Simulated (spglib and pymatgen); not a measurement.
ZrBrN in Pmmn

Space group Pmmn, origin choice 1 (No. 59); a = 3.620 Å, b = 4.119 Å, c = 9.022 Å, α = β = γ = 90.00°

```json
[
 {"atom": "Zr", "site": "2b", "symmetry": "mm2", "x": "0.0000", "y": "0.5000", "z": "0.0980"},
 {"atom": "Br", "site": "2a", "symmetry": "mm2", "x": "0.0000", "y": "0.0000", "z": "0.6701"},
 {"atom": "N", "site": "2a", "symmetry": "mm2", "x": "0.0000", "y": "0.0000", "z": "0.0305"}
]
```

Q: Generate every atomic position in the conventional cell.

A: 6 atoms, in fractional coordinates:

| atom | x | y | z |
|---|---|---|---|
| Zr | 0.0000 | 0.5000 | 0.0980 |
| Zr | 0.5000 | 0.0000 | 0.9020 |
| Br | 0.0000 | 0.0000 | 0.6701 |
| Br | 0.5000 | 0.5000 | 0.3299 |
| N | 0.0000 | 0.0000 | 0.0305 |
| N | 0.5000 | 0.5000 | 0.9695 |

Coordinates from mp-570157 of the Materials Project (computed, not measured). Analysis: spglib and pymatgen, 0.01 Å.
